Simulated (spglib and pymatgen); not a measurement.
ScGe₂ in Cmcm

Space group Cmcm (No. 63); a = 3.8579 Å, b = 15.0923 Å, c = 3.7918 Å, α = β = γ = 90.00°

```csv
atom,site,symmetry,x,y,z
Sc,4c,m2m,0.0000,0.1032,0.7500
Ge,4c,m2m,0.0000,0.5554,0.2500
Ge,4c,m2m,0.0000,0.2521,0.2500
```

The cell is strained by +2 % along [111]; perpendicular directions and fractional coordinates are kept.

Q: What space group results, and how do the sites split?

A: Triclinic, point group -1 (order 2, from 8), Pearson symbol aP6. Geometry alone; nothing is said of energy. Sites in one of the equivalent settings:

Space group P-1 (No. 2); a = 3.7961 Å, b = 3.8624 Å, c = 7.9023 Å, α = 103.63°, β = 90.46°, γ = 90.13°

```
atom  site  symmetry       x       y       z
----  ----  --------  ------  ------  ------
Sc      2i         1  0.2500  0.1032  0.2063
Ge      2i         1  0.7500  0.5554  0.1109
Ge      2i         1  0.2500  0.7479  0.4958
```

Coordinates from mp-10212 of the Materials Project (computed, not measured). Analysis: spglib and pymatgen, 0.01 Å.
